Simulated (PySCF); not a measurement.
Gas-phase reaction: CuBr + 2 NH ⇌ CuH + HBr + N2

Energies from PySCF, thermal terms from the rigid-rotor harmonic-oscillator model, ideal gas at 1 bar. † marks an energy on the PBE0/def2-TZVP geometry and frequencies; other levels use their own. 6-31G* has spherical d functions here. Open shells (unrestricted): NH (multiplicity 3); the rest are closed-shell singlets. B3LYP is the form with VWN-RPA correlation. Br, Cu: all electrons, no relativistic terms. The harmonic model lacks anharmonicity and excited electronic states, which grow with temperature; levels with a mode under 35 cm⁻¹ are left out.

ΔH° and ΔS° at 298 K: B3LYP/6-31G* -517 kJ, -23 J/K; B3LYP/def2-TZVP† -569 kJ, -24 J/K; HF/def2-TZVP† -235 kJ, -24 J/K; PBE/def2-SVP -613 kJ, -24 J/K; PBE0/def2-TZVP -542 kJ, -24 J/K; r2SCAN/def2-TZVP† -544 kJ, -24 J/K.

### Question
With the heat capacities included, give log10 K (1 bar) at 500, 600, 1000, 1600, 2000 K from B3LYP/6-31G*, B3LYP/def2-TZVP†, HF/def2-TZVP†, PBE/def2-SVP, PBE0/def2-TZVP, r2SCAN/def2-TZVP†.

### Answer
```csv
T (K),B3LYP/6-31G*,B3LYP/def2-TZVP†,HF/def2-TZVP†,PBE/def2-SVP,PBE0/def2-TZVP,r2SCAN/def2-TZVP†
500,52.8,58.1,23.2,62.7,55.3,55.5
600,43.7,48.2,19.1,52.0,45.9,46.0
1000,25.6,28.3,10.8,30.6,26.9,27.0
1600,15.4,17.1,6.2,18.5,16.2,16.3
2000,12.0,13.3,4.6,14.5,12.7,12.7
```
